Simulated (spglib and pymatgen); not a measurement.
## Cd3P2 in P4₂/nmc

```cif
data_Cd24P16
_chemical_formula_sum 'Cd24 P16'
_space_group_name_H-M_alt 'P42/nmc :1'
_space_group_IT_number 137
_space_group_name_Hall 'P 4n 2n -1n'
_cell_length_a 8.80257
_cell_length_b 8.80257
_cell_length_c 12.34960
_cell_angle_alpha 90.000
_cell_angle_beta 90.000
_cell_angle_gamma 90.000
loop_
_space_group_symop_operation_xyz
  'x, y, z'
  '-y+1/2, x+1/2, z+1/2'
  '-x, -y, z'
  'y+1/2, -x+1/2, z+1/2'
  'x+1/2, -y+1/2, -z+1/2'
  '-y, -x, -z'
  '-x+1/2, y+1/2, -z+1/2'
  'y, x, -z'
  '-x+1/2, -y+1/2, -z+1/2'
  'y, -x, -z'
  'x+1/2, y+1/2, -z+1/2'
  '-y, x, -z'
  '-x, y, z'
  'y+1/2, x+1/2, z+1/2'
  'x, -y, z'
  '-y+1/2, -x+1/2, z+1/2'
loop_
_atom_site_label
_atom_site_type_symbol
_atom_site_symmetry_multiplicity
_atom_site_Wyckoff_symbol
_atom_site_fract_x
_atom_site_fract_y
_atom_site_fract_z
_atom_site_occupancy
Cd1 Cd 8 g 0.00000 0.28892 0.11773 1
Cd2 Cd 8 g 0.24314 0.00000 0.15017 1
Cd3 Cd 8 g 0.00000 0.21467 0.39953 1
P1 P 4 d 0.50000 0.00000 0.24085 1
P2 P 4 c 0.00000 0.00000 0.25783 1
P3 P 8 f 0.24246 0.24246 0.00000 1
```

Task: Decompose the zone-centre vibrations into irreducible representations and say which are IR or Raman active.

Result: Point group 4/mmm, 40 atoms in the primitive cell, 120 modes. Γ = 9A1g + 5A2g + 10B1g + 4B2g + 16Eg + 4A1u + 10A2u + 5B1u + 9B2u + 16Eu. Acoustic: A2u + Eu. IR active: 9A2u + 15Eu. Raman active: 9A1g + 10B1g + 4B2g + 16Eg. Silent: 5A2g + 4A1u + 5B1u + 9B2u. (Labels as in phonopy's character tables, standard setting.)

Task: Which tensor components does the point group allow?

Result: 
```
Item                                                                                    Value
------------------------  -------------------------------------------------------------------
Point group                                                                             4/mmm
Centre of inversion                                                                       yes
Chiral (Sohncke) group                                                                     no
Spontaneous polarisation                                                            forbidden
Dielectric tensor                                       2 independent; non-zero ε11, ε22, ε33
Piezoelectric tensor                                                                 all zero
Elastic tensor            6 independent; non-zero C11, C12, C13, C22, C23, C33, C44, C55, C66
```

(Cartesian frame: a along x, b in the xy plane; Voigt indices.)

Structure: Materials Project mp-2441, relaxed with DFT. By spglib and pymatgen, symprec 0.01 Å.
